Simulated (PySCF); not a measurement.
Gas-phase reaction: 2 Al(CH₃)₃ + 3 C₂H₂ (acetylene) → 2 Al + 3 C₄H₈ (isobutene)

Energies from PySCF, thermal terms from the rigid-rotor harmonic-oscillator model, ideal gas at 1 bar. † marks an energy on the PBE0/def2-TZVP geometry and frequencies; other levels use their own. MP2 freezes the core. Open shells (unrestricted): Al (multiplicity 2); the rest are closed-shell singlets. Spin-orbit splitting is ignored; it lowers the true energy and changes the entropy of Al. B3LYP is the form with VWN-RPA correlation. MP2 isn't extrapolated to the basis-set limit.

```
level               ΔH°(298 K), kJ
------------------  --------------
B3LYP/def2-TZVP†                28
BLYP/def2-TZVP†                 56
MP2/def2-SVP†                    ?
PBE/def2-SVP                   -75
PBE/def2-TZVP†                   ?
PBE0/def2-QZVP†                -27
LDA/def2-TZVP†                   ?
ωB97M-V/def2-TZVP†               ?
ωB97X-V/def2-TZVP†              16
```

Task: Fill in the missing entries.

Result: 
- MP2/def2-SVP†, ΔH°(298 K), kJ: -16
- PBE/def2-TZVP†, ΔH°(298 K), kJ: -11
- LDA/def2-TZVP†, ΔH°(298 K), kJ: -73
- ωB97M-V/def2-TZVP†, ΔH°(298 K), kJ: 43
